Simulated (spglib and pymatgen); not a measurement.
Total pair distribution g(r) of the ideal crystal, all pairs weighted alike, broadened by a Gaussian of σ = 0.08 Å:

(r (Å), g(r)): (2.1, 0.00); (2.2, 0.01); (2.3, 0.24); (2.4, 1.74); (2.5, 2.92); (2.6, 2.32); (2.7, 1.47); (2.8, 0.30); (2.9, 0.29); (3.0, 1.65); (3.1, 2.99); (3.2, 1.76); (3.3, 0.71); (3.4, 0.92); (3.5, 0.87); (3.6, 0.19); (3.7, 0.01); (3.8, 0.00); (3.9, 0.00); (4.0, 0.14); (4.1, 1.41); (4.2, 3.16); (4.3, 2.01); (4.4, 0.66); (4.5, 0.35); (4.6, 0.35); (4.7, 0.65); (4.8, 1.56); (4.9, 2.10); (5.0, 1.51); (5.1, 1.58); (5.2, 2.36); (5.3, 1.40); (5.4, 0.72); (5.5, 0.52); (5.6, 0.13); (5.7, 0.01); (5.8, 0.03); (5.9, 0.40); (6.0, 1.19)

Problem. Pick the candidate that matches the pair distribution.
(A) Eu(ZnAs)2, P-3m1 (No. 164), a = b = 4.2070 Å, c = 7.0876 Å, α = β = 90.00°, γ = 120.00°
(B) Sr(ZnAs)2, P-3m1 (No. 164), a = b = 4.2159 Å, c = 7.2710 Å, α = β = 90.00°, γ = 120.00°
(C) NaZn4As3, R-3m, hexagonal axes (No. 166), a = b = 4.1991 Å, c = 32.8865 Å, α = β = 90.00°, γ = 120.00°
(D) Na2ZnGe, Cmcm (No. 63), a = 9.1160 Å, b = 7.3668 Å, c = 5.4327 Å, α = β = γ = 90.00°

Solution. C, NaZn4As3, R-3m, hexagonal axes (No. 166), a = b = 4.1991 Å, c = 32.8865 Å, α = β = 90.00°, γ = 120.00°

Other candidates: Sr(ZnAs)2, DFT-relaxed, Materials Project mp-7770; Na2ZnGe, DFT-relaxed, Materials Project mp-13520; Eu(ZnAs)2, DFT-relaxed, Materials Project mp-1017559.

Structure: Materials Project mp-1078703, relaxed with DFT. Analysis: spglib and pymatgen, 0.01 Å.
